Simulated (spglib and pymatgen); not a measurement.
Cs$_{2}$KSbCl$_{6}$ in Fm-3m

Space group Fm-3m (No. 225); a = 11.3896 Å, b = 11.3896 Å, c = 11.3896 Å, α = 90.00°, β = 90.00°, γ = 90.00°

```json
[
 {"atom": "K", "site": "4b", "symmetry": "m-3m", "x": "0.5000", "y": "0.5000", "z": "0.5000"},
 {"atom": "Cs", "site": "8c", "symmetry": "-43m", "x": "0.2500", "y": "0.2500", "z": "0.2500"},
 {"atom": "Sb", "site": "4a", "symmetry": "m-3m", "x": "0.0000", "y": "0.0000", "z": "0.0000"},
 {"atom": "Cl", "site": "24e", "symmetry": "4m.m", "x": "0.0000", "y": "0.0000", "z": "0.2341"}
]
```

Problem. What layers does a cut along (110) meet, and what is the surface unit cell?

Solution. Surface mesh 8.054 Å × 11.390 Å, angle 90.0°, area 91.73 Å². The stacking repeats (up to a lateral shift) every 4.027 Å. Layers (atoms within 0.1 Å grouped), per mesh:

```tsv
layer	height (Å)	atoms	formal charge	gap to next (Å)
1	0.00	Cl2	-2	0.26
2	0.26	Cl2	-2	1.89
3	2.14	Cl2 K Sb Cs2	+4	1.89
```

With formal charges Cs +1, K +1, Sb +3, Cl -1: the layers are charged, but a repeat unit that starts at layer 2 has no dipole, Tasker type II (non-polar for that cut).

The structure is the DFT-relaxed one (GGA, GGA+U or r2SCAN) of Materials Project entry mp-1111873. Analysis: spglib and pymatgen, 0.01 Å.
